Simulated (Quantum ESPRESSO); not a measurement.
# CrPSe3: parallel and opposed starts

A self-consistent run ends on one state, which hangs on the start. Several orders of CrPSe3 are started in Quantum ESPRESSO and their energies compared.

Main program and level: Quantum ESPRESSO 7.5; PBEsol with U = 3.5 eV on Cr d (ortho-atomic projectors); plane waves with GBRV 1.5 PBEsol potentials, no spin-orbit coupling.

The experiments to compare with:

“Incommensurate antiferromagnetic order in weakly frustrated two-dimensional van der Waals insulator CrPSe3” (2022, arxiv:2210.15094) reports for CrPSe3, monoclinic layered MPX3 type, by neutron powder diffraction, Rietveld (polycrystalline, solid-state reaction at 700 C, 25 K): moment (ordered Cr moment in the SDW state) 3.2 μB [Spin-density-wave moment from two magnetic powder peaks; unclear whether amplitude or …].

### 1. Starting point

It takes space group C2/m (No. 12, monoclinic). Conventional cell: a = 6.355 Å, b = 10.988 Å, c = 7.012 Å, α = 90.00°, β = 107.50°, γ = 90.00°. Cr has 6 Se at 2.53 to 2.54 Å nearest. Nearest to P lie 1 P at 2.25 Å and 3 Se at 2.34 to 2.36 Å. Se has 1 P at 2.36 Å and 2 Cr at 2.54 Å nearest. Nearest to Se lie 1 P at 2.34 Å and 2 Cr at 2.53 to 2.54 Å. Farther neighbours and most contacts between anions are not listed.

The cell comes from Materials Project 2023-11-01, a database of computed structures, and need not be the stable phase.

### 2. Run 1, typed as ferro ++

The signs are those of the starting moments on the seeded atoms, the atoms that are given a moment.

Contents of pw.in:

```
&CONTROL
  calculation = 'scf'
  prefix = 'pwscf'
  outdir = './tmp'
  pseudo_dir = './pseudo'
  disk_io = 'nowf'
/
&SYSTEM
  ibrav = 0
  nat = 10
  ntyp = 3
  ecutwfc = 40
  ecutrho = 280
  nbnd = 53
  occupations = 'smearing'
  smearing = 'fd'
  degauss = 0.00367493
  nspin = 2
  starting_magnetization(1) = 0.2143
  starting_magnetization(2) = 0
  starting_magnetization(3) = 0
/
&ELECTRONS
  conv_thr = 2d-08
  electron_maxstep = 150
  mixing_beta = 0.3
/
ATOMIC_SPECIES
Cr     51.9961 cr_pbesol_v1.5.uspp.F.UPF
P      30.9738 p_pbesol_v1.5.uspp.F.UPF
Se     78.9710 se_pbesol_v1.uspp.F.UPF
CELL_PARAMETERS angstrom
   3.1774190000   -5.4941940000    0.0000000000
   3.1774190000    5.4941940000    0.0000000000
  -2.1088300000    0.0000000000    6.6871890000
ATOMIC_POSITIONS crystal
Cr      0.3327040000    0.6672960000    0.0000000000
Cr      0.6672960000    0.3327040000    0.0000000000
P       0.0566710000    0.0566710000    0.1683000000
P       0.9433290000    0.9433290000    0.8317000000
Se      0.7116320000    0.7116320000    0.2294150000
Se      0.2883680000    0.2883680000    0.7705850000
Se      0.4403330000    0.0762050000    0.2287720000
Se      0.0762050000    0.4403330000    0.2287720000
Se      0.5596670000    0.9237950000    0.7712280000
Se      0.9237950000    0.5596670000    0.7712280000
K_POINTS automatic
4 4 4 0 0 0
HUBBARD {ortho-atomic}
U Cr-3d 3.5000
```

Launch:

```
$ OMP_NUM_THREADS=1 mpirun -n 4 pw.x -nk 4 -in pw.in > pw.out
```

What it wrote:

```text
Program PWSCF v.7.5 starts

     Message from routine setup:
     using ibrav=0 with symmetry is DISCOURAGED, use correct ibrav instead

     K-points division:     npool     =       4
     Subspace diagonalization in iterative solution of the eigenvalue problem:

     G-vector sticks info
     --------------------
     sticks:   dense  smooth     PW     G-vecs:    dense   smooth      PW
     Sum        2773    1585    499               124581    53813    9139

     Using Slab Decomposition

     bravais-lattice index     =            0
     lattice parameter (alat)  =      11.9938  a.u.
     unit-cell volume          =    1575.6098 (a.u.)^3
     number of atoms/cell      =           10
     number of atomic types    =            3
     number of electrons       =        74.00
     number of Kohn-Sham states=           53
     kinetic-energy cutoff     =      40.0000  Ry
     charge density cutoff     =     280.0000  Ry
     scf convergence threshold =      2.0E-08
     mixing beta               =       0.3000
     number of iterations used =            8  plain     mixing
     Exchange-correlation= SLA  PW   PSX  PSC
                           (   1   4  10   8   0   0   0)
     Hubbard projectors: ortho-atomic
     Hubbard parameters of DFT+U (Dudarev formulation) in eV:
     U(Cr-3d) =  3.5000

     Internal variables: lda_plus_u =T, lda_plus_u_kind = 0

     Internal variables: orbital_resolved =F, hub_pot_fix =F, apply_U = F

     celldm(1)=  11.993757  celldm(2)=   0.000000  celldm(3)=   0.000000
     celldm(4)=   0.000000  celldm(5)=   0.000000  celldm(6)=   0.000000

     crystal axes: (cart. coord. in units of alat)
               a(1) = (   0.500631  -0.865661   0.000000 )
               a(2) = (   0.500631   0.865661   0.000000 )
               a(3) = (  -0.332265   0.000000   1.053628 )

     reciprocal axes: (cart. coord. in units 2 pi/alat)
               b(1) = (  0.998739 -0.577594  0.314956 )
               b(2) = (  0.998739  0.577594  0.314956 )
               b(3) = ( -0.000000  0.000000  0.949102 )

     PseudoPot. # 1 for Cr read from file:
     cr_pbesol_v1.5.uspp.F.UPF
     Pseudo is Ultrasoft + core correction, Zval = 14.0
     Generated by new atomic code, or converted to UPF format
     Using radial grid of  857 points,  6 beta functions with:
                l(1) =   0
                l(2) =   0
                l(3) =   1
                l(4) =   1
                l(5) =   2
                l(6) =   2
     Q(r) pseudized with  8 coefficients,  rinner =    0.950   0.950   0.950
                                                       0.950   0.950

     PseudoPot. # 2 for P  read from file:
     p_pbesol_v1.5.uspp.F.UPF
     Pseudo is Ultrasoft + core correction, Zval =  5.0
     Generated by new atomic code, or converted to UPF format
     Using radial grid of  903 points,  6 beta functions with:
                l(1) =   0
                l(2) =   0
                l(3) =   1
                l(4) =   1
                l(5) =   2
                l(6) =   2
     Q(r) pseudized with  8 coefficients,  rinner =    1.300   1.300   1.300
                                                       1.300   1.300

     PseudoPot. # 3 for Se read from file:
     se_pbesol_v1.uspp.F.UPF
     Pseudo is Ultrasoft + core correction, Zval =  6.0
     Generated by new atomic code, or converted to UPF format
     Using radial grid of  877 points,  6 beta functions with:
                l(1) =   0
                l(2) =   0
                l(3) =   1
                l(4) =   1
                l(5) =   2
                l(6) =   2
     Q(r) pseudized with  8 coefficients,  rinner =    1.300   1.300   1.300
                                                       1.300   1.300

     atomic species   valence    mass     pseudopotential
     Cr               14.00    51.99610     Cr( 1.00)
     P                 5.00    30.97380     P ( 1.00)
     Se                6.00    78.97100     Se( 1.00)

     Starting magnetic structure
     atomic species   magnetization
     Cr              0.214
     P               0.000
     Se              0.000

      4 Sym. Ops., with inversion, found

   Cartesian axes

     site n.     atom                  positions (alat units)
         1        Cr     tau(   1) = (   0.5006314   0.2896431   0.0000000  )
         2        Cr     tau(   2) = (   0.5006314  -0.2896431   0.0000000  )
         3        P      tau(   3) = (   0.0008223  -0.0000000   0.1773256  )
         4        P      tau(   4) = (   0.6681751  -0.0000000   0.8763023  )
         5        Se     tau(   5) = (   0.6363040   0.0000000   0.2417180  )
         6        Se     tau(   6) = (   0.0326934  -0.0000000   0.8119098  )
         7        Se     tau(   7) = (   0.1825821  -0.3152112   0.2410405  )
         8        Se     tau(   8) = (   0.1825821   0.3152112   0.2410405  )
         9        Se     tau(   9) = (   0.4864153   0.3152112   0.8125873  )
        10        Se     tau(  10) = (   0.4864153  -0.3152112   0.8125873  )

     number of k points=    24  Fermi-Dirac smearing, width (Ry)=  0.0037
                       cart. coord. in units 2pi/alat
        k(    1) = (   0.0000000   0.0000000   0.0000000), wk =   0.0156250
        k(    2) = (   0.0000000   0.0000000   0.2372754), wk =   0.0312500
        k(    3) = (   0.0000000   0.0000000  -0.4745509), wk =   0.0156250
        k(    4) = (   0.2496847   0.1443984   0.0787390), wk =   0.0625000
        k(    5) = (   0.2496847   0.1443984   0.3160144), wk =   0.0625000
        [... 19 further k-points ...]

     Dense  grid:   124581 G-vectors     FFT dimensions: (  64,  64,  72)

     Smooth grid:    53813 G-vectors     FFT dimensions: (  50,  50,  54)

     Check: negative core charge=   -0.000001
     Generating pointlists ...
     new r_m :   0.1647 (alat units)  1.9756 (a.u.) for type    1
     new r_m :   0.1463 (alat units)  1.7546 (a.u.) for type    2
     new r_m :   0.1524 (alat units)  1.8276 (a.u.) for type    3

     Initial potential from superposition of free atoms

     starting charge      71.9993, renormalised to      74.0000

     negative rho (up, down):  5.286E-04 3.373E-04

     STARTING HUBBARD OCCUPATIONS:

     =================== HUBBARD OCCUPATIONS ===================
     ------------------------ ATOM    1 ------------------------
     Tr[ns(  1)] (up, down, total) =   3.40000  0.00000  3.40000
     Atomic magnetic moment for atom   1 =   3.40000
     [... lines left out ...]
     ------------------------ ATOM    2 ------------------------
     Tr[ns(  2)] (up, down, total) =   3.40000  0.00000  3.40000
     Atomic magnetic moment for atom   2 =   3.40000
     [... lines left out ...]
     Number of occupied Hubbard levels =    6.8000

     Atomic wfc used for Hubbard projectors are orthogonalized

     Starting wfcs are   52 randomized atomic wfcs +    1 random wfcs

     Self-consistent Calculation

     iteration #  1     ecut=    40.00 Ry     beta= 0.30
     Davidson diagonalization with overlap
     ethr =  1.00E-02,  avg # of iterations =  4.3

     =================== HUBBARD OCCUPATIONS ===================
     ------------------------ ATOM    1 ------------------------
     Tr[ns(  1)] (up, down, total) =   4.40552  0.64727  5.05279
     Atomic magnetic moment for atom   1 =   3.75824
     [... lines left out ...]
     ------------------------ ATOM    2 ------------------------
     Tr[ns(  2)] (up, down, total) =   4.40552  0.64727  5.05279
     Atomic magnetic moment for atom   2 =   3.75824
     [... lines left out ...]
     Number of occupied Hubbard levels =   10.1056

     negative rho (up, down):  0.000E+00 2.356E-03

     total energy              =    -641.03418956 Ry
     estimated scf accuracy    <       1.54842034 Ry

     total magnetization       =     7.03 Bohr mag/cell
     absolute magnetization    =     8.19 Bohr mag/cell

     iteration #  2     ecut=    40.00 Ry     beta= 0.30
     Davidson diagonalization with overlap
     ethr =  2.09E-03,  avg # of iterations =  2.3

     negative rho (up, down):  0.000E+00 3.266E-03

     total energy              =    -641.26299386 Ry
     estimated scf accuracy    <       1.50291504 Ry

     total magnetization       =     5.75 Bohr mag/cell
     absolute magnetization    =     6.95 Bohr mag/cell

     iteration #  3     ecut=    40.00 Ry     beta= 0.30
     Davidson diagonalization with overlap
     ethr =  2.03E-03,  avg # of iterations =  1.1

     negative rho (up, down):  0.000E+00 5.020E-03

     total energy              =    -641.42022017 Ry
     estimated scf accuracy    <       0.08221577 Ry

     total magnetization       =     6.67 Bohr mag/cell
     absolute magnetization    =     8.10 Bohr mag/cell

     [... further iterations left out ...]

     iteration # 10     ecut=    40.00 Ry     beta= 0.30
     Davidson diagonalization with overlap
     ethr =  7.65E-09,  avg # of iterations =  3.6

     negative rho (up, down):  0.000E+00 8.406E-03

     total energy              =    -641.44516378 Ry
     estimated scf accuracy    <       0.00000073 Ry

     total magnetization       =     6.30 Bohr mag/cell
     absolute magnetization    =     8.40 Bohr mag/cell

     iteration # 11     ecut=    40.00 Ry     beta= 0.30
     Davidson diagonalization with overlap
     ethr =  9.84E-10,  avg # of iterations =  4.8

     negative rho (up, down):  0.000E+00 8.406E-03

     total energy              =    -641.44516482 Ry
     estimated scf accuracy    <       0.00000033 Ry

     total magnetization       =     6.29 Bohr mag/cell
     absolute magnetization    =     8.40 Bohr mag/cell

     iteration # 12     ecut=    40.00 Ry     beta= 0.30
     Davidson diagonalization with overlap
     ethr =  4.42E-10,  avg # of iterations =  2.0

     negative rho (up, down):  0.000E+00 8.404E-03

     total energy              =    -641.44516508 Ry
     estimated scf accuracy    <       0.00000010 Ry

     total magnetization       =     6.29 Bohr mag/cell
     absolute magnetization    =     8.41 Bohr mag/cell

     iteration # 13     ecut=    40.00 Ry     beta= 0.30
     Davidson diagonalization with overlap
     ethr =  1.35E-10,  avg # of iterations =  4.5

     negative rho (up, down):  0.000E+00 8.404E-03

     Magnetic moment per site  (integrated on atomic sphere of radius R)
     atom   1 (R=0.165)  charge= 12.1623  magn=  3.2520
     atom   2 (R=0.165)  charge= 12.1623  magn=  3.2520
     atom   3 (R=0.146)  charge=  2.4853  magn=  0.0074
     atom   4 (R=0.146)  charge=  2.4853  magn=  0.0074
     atom   5 (R=0.152)  charge=  3.2739  magn= -0.1009
     atom   6 (R=0.152)  charge=  3.2739  magn= -0.1009
     atom   7 (R=0.152)  charge=  3.2766  magn= -0.1038
     atom   8 (R=0.152)  charge=  3.2766  magn= -0.1038
     atom   9 (R=0.152)  charge=  3.2766  magn= -0.1038
     atom  10 (R=0.152)  charge=  3.2766  magn= -0.1038

     End of self-consistent calculation

     =================== HUBBARD OCCUPATIONS ===================
     ------------------------ ATOM    1 ------------------------
     Tr[ns(  1)] (up, down, total) =   4.06201  0.44004  4.50205
     Atomic magnetic moment for atom   1 =   3.62197
     [... lines left out ...]
     ------------------------ ATOM    2 ------------------------
     Tr[ns(  2)] (up, down, total) =   4.06201  0.44004  4.50205
     Atomic magnetic moment for atom   2 =   3.62197
     [... lines left out ...]
     Number of occupied Hubbard levels =    9.0041

     [... lines left out ...]
     the Fermi energy is     6.8595 ev

!    total energy              =    -641.44516528 Ry
     estimated scf accuracy    <       0.00000001 Ry
     smearing contrib. (-TS)   =      -0.00232104 Ry
     internal energy E=F+TS    =    -641.44284424 Ry

     The total energy is F=E-TS. E is the sum of the following terms:
     one-electron contribution =    -346.70560605 Ry
     hartree contribution      =     199.76380678 Ry
     xc contribution           =    -232.86884602 Ry
     ewald contribution        =    -261.88453718 Ry
     Hubbard energy            =       0.25233823 Ry

     total magnetization       =     6.29 Bohr mag/cell
     absolute magnetization    =     8.41 Bohr mag/cell

     convergence has been achieved in  13 iterations

=------------------------------------------------------------------------------=
   JOB DONE.
=------------------------------------------------------------------------------=
```

It took 4.7 min on 4 MPI ranks of Arm Neoverse N1, shared host; peak memory 1.3 GiB.

Spin moment in the atom's sphere by atom:

| atom | spin moment in the atom's sphere (μB) |
| --- | --- |
| Cr1 | 3.25 |
| Cr2 | 3.25 |
| P3 | 0.01 |
| P4 | 0.01 |
| Se5 | -0.10 |
| Se6 | -0.10 |
| Se7 | -0.10 |
| Se8 | -0.10 |
| Se9 | -0.10 |
| Se10 | -0.10 |

This step gave:

```
smearing term TS       : 0.03158 eV
magnetization          : 6.292 μB
absolute magnetization : 8.406 μB
final state            : ferromagnetic
```

(Part 1 of 2 ends here.)

[Logs and program files are shortened in this print: banners, set-up blocks, solver, clock and traceback lines can be left out without a mark of their own.]

[Logs are printed without paths, hosts, clocks, repeated set-up lines and the standing remarks that a program may print on its own settings, such as how far it seeks lower states.]

[Hosts, paths, dates, database ids (printed as entryN), source tags and the programs' standing remarks are cut or masked in the printed files.]

[Where a cell is said to come from a database of computed structures, the database is the Materials Project.]
